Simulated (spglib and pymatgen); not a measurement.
Pr₆Ni₂₀P₁₃ structure problem

```cif
data_Ni20P13Pr6
_chemical_formula_sum 'Pr6 Ni20 P13'
_space_group_name_H-M_alt 'P-6'
_space_group_IT_number 174
_space_group_name_Hall 'P -6'
_cell_length_a 12.74623
_cell_length_b 12.74623
_cell_length_c 3.84907
_cell_angle_alpha 90.000
_cell_angle_beta 90.000
_cell_angle_gamma 120.000
loop_
_atom_site_label
_atom_site_type_symbol
_atom_site_symmetry_multiplicity
_atom_site_Wyckoff_symbol
_atom_site_fract_x
_atom_site_fract_y
_atom_site_fract_z
_atom_site_occupancy
Pr1 Pr 3 j 0.18470 0.46690 0.00000 1
Pr2 Pr 3 k 0.46630 0.28200 0.50000 1
Ni1 Ni 3 j 0.08660 0.19180 0.00000 1
Ni2 Ni 1 d 0.33333 0.66667 0.50000 1
Ni3 Ni 3 k 0.14210 0.07460 0.50000 1
Ni4 Ni 1 e 0.66667 0.33333 0.00000 1
Ni5 Ni 3 j 0.02440 0.58610 0.00000 1
Ni6 Ni 3 k 0.23880 0.30870 0.50000 1
Ni7 Ni 3 k 0.43300 0.02590 0.50000 1
Ni8 Ni 3 j 0.31660 0.07840 0.00000 1
P1 P 3 k 0.13090 0.61310 0.50000 1
P2 P 3 k 0.03810 0.26940 0.50000 1
P3 P 3 j 0.51780 0.13160 0.00000 1
P4 P 3 j 0.27660 0.23680 0.00000 1
P5 P 1 a 0.00000 0.00000 0.00000 1
```

Which lines does a powder of this crystal give with Mo Kα radiation (λ = 0.71073 Å)?

Simulated powder pattern, Mo Kα, λ = 0.71073 Å (kinematic, ideal powder, no thermal factors, no anomalous dispersion; the 30 strongest lines at most, above 1 %, up to 2θ = 45°):

```csv
2θ (°),I/Imax (%),hkl
9.77,5.8,(1 2 -3 0)+(2 1 -3 0)
11.22,7.0,(1 0 -1 1)
13.33,11,(1 3 -4 0)+(3 1 -4 0)
14.43,7.5,(1 2 -3 1)+(2 1 -3 1)
15.36,8.1,(3 0 -3 1)
16.13,8.5,(3 2 -5 0)+(2 3 -5 0)
16.65,21,(2 2 -4 1)
16.97,16,(4 1 -5 0)+(1 4 -5 0)
17.06,100,(1 3 -4 1)+(3 1 -4 1)
18.23,11,(4 0 -4 1)
19.34,7.3,(3 2 -5 1)+(2 3 -5 1)
19.62,13,(4 2 -6 0)+(2 4 -6 0)
20.65,13,(5 1 -6 0)+(1 5 -6 0)
21.28,26,(0002)
22.34,5.0,(2 4 -6 1)+(4 2 -6 1)
23.20,18,(5 2 -7 0)+(2 5 -7 0)
25.01,4.7,(4 3 -7 1)+(3 4 -7 1)
25.56,16,(2 5 -7 1)+(5 2 -7 1)
26.05,4.2,(3 5 -8 0)+(5 3 -8 0)
27.34,8.2,(4 1 -5 2)+(1 4 -5 2)
28.94,5.0,(2 6 -8 1)+(6 2 -8 1)
29.10,7.8,(4 2 -6 2)+(2 4 -6 2)
29.82,8.7,(5 1 -6 2)+(1 5 -6 2)
30.14,4.4,(7 1 -8 1)+(1 7 -8 1)
31.07,9.2,(5 4 -9 1)+(4 5 -9 1)
31.68,13,(5 2 -7 2)+(2 5 -7 2)
31.76,6.2,(8 0 -8 1)
34.95,11,(1 3 -4 3)+(3 1 -4 3)
35.41,5.2,(9 0 -9 1)
40.76,6.3,(9 3 -12 0)+(6 1 -7 3)
```

The structure is the DFT-relaxed one (GGA, GGA+U or r2SCAN) of Materials Project entry mp-1210024. By spglib and pymatgen, symprec 0.01 Å.
